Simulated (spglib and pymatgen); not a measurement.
Space group I4/mcm (No. 140); a = 8.223 Å, b = 8.223 Å, c = 11.727 Å, α = 90.00°, β = 90.00°, γ = 90.00°

| atom | site | symmetry | x | y | z |
|---|---|---|---|---|---|
| Ba | 4a | 422 | 0.0000 | 0.0000 | 0.2500 |
| Si | 16l | ..m | 0.1754 | 0.3246 | 0.1152 |
| Cu | 16k | m.. | 0.2048 | 0.0642 | 0.0000 |
| Cu | 16l | ..m | 0.3775 | 0.1225 | 0.1820 |
| Cu | 4d | m.mm | 0.0000 | 0.5000 | 0.0000 |

Primitive lattice vectors (Å):
```
-4.1114   4.1114   5.8637
 4.1114  -4.1114   5.8637
 4.1114   4.1114  -5.8637
```

Q: Compute the reciprocal basis b1, b2, b3 (a_i·b_j = 2π δ_ij).

A: rows in 1/Å:
```
0.0000  0.7641  0.5358
0.7641  0.0000  0.5358
0.7641  0.7641  0.0000
```

Zone volume 0.6256 Å⁻³.

Q: How many irreducible k-points remain of a Γ-centred 4×4×4 mesh, with time reversal?

A: 13 of 64.

Q: Which high-symmetry points and path would a band plot use?

A: One answer among several that fit: the path of Hinuma et al. (seekpath, lattice type tI2): Γ–X, X–P, P–N, N–Γ, Γ–M, M–S, S_0–Γ, X–R, G–M.

```
point       k1      k2       k3
-----  -------  ------  -------
Γ       0.0000  0.0000   0.0000
X       0.0000  0.0000   0.5000
P       0.2500  0.2500   0.2500
N       0.0000  0.5000   0.0000
M       0.5000  0.5000  -0.5000
S       0.3729  0.6271  -0.3729
S_0    -0.3729  0.3729   0.3729
R      -0.2458  0.2458   0.5000
G       0.5000  0.5000  -0.2458
```

Structure: Materials Project mp-11143, relaxed with DFT. (spglib and pymatgen; tolerance 0.01 Å.)
